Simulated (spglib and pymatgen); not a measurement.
Space group Fm-3m (No. 225); a = b = c = 10.5867 Å, α = β = γ = 90.00°

```tsv
atom	site	symmetry	x	y	z
Rb	8c	-43m	0.2500	0.2500	0.2500
Li	4b	m-3m	0.5000	0.5000	0.5000
Sm	4a	m-3m	0.0000	0.0000	0.0000
Cl	24e	4m.m	0.0000	0.0000	0.2544
```

### Question
What layers does a cut along (111) meet, and what is the surface unit cell?

### Answer
Surface mesh 7.486 Å × 7.486 Å, angle 120.0°, area 48.53 Å². The stacking repeats (up to a lateral shift) every 6.112 Å. Layers (atoms within 0.1 Å grouped), per mesh:

```tsv
layer	height (Å)	atoms	formal charge	gap to next (Å)
1	0.02	Rb Cl3	-2	1.51
2	1.53	Li	+1	1.51
3	3.04	Cl3 Rb	-2	1.55
4	4.58	Sm	+3	1.55
```

With formal charges Rb +1, Li +1, Sm +3, Cl -1: every repeat unit of whole layers carries a dipole, Tasker type III (polar); the ideal cut needs charge compensation.

The structure is the DFT-relaxed one (GGA, GGA+U or r2SCAN) of Materials Project entry mp-1113973. (spglib and pymatgen; tolerance 0.01 Å.)
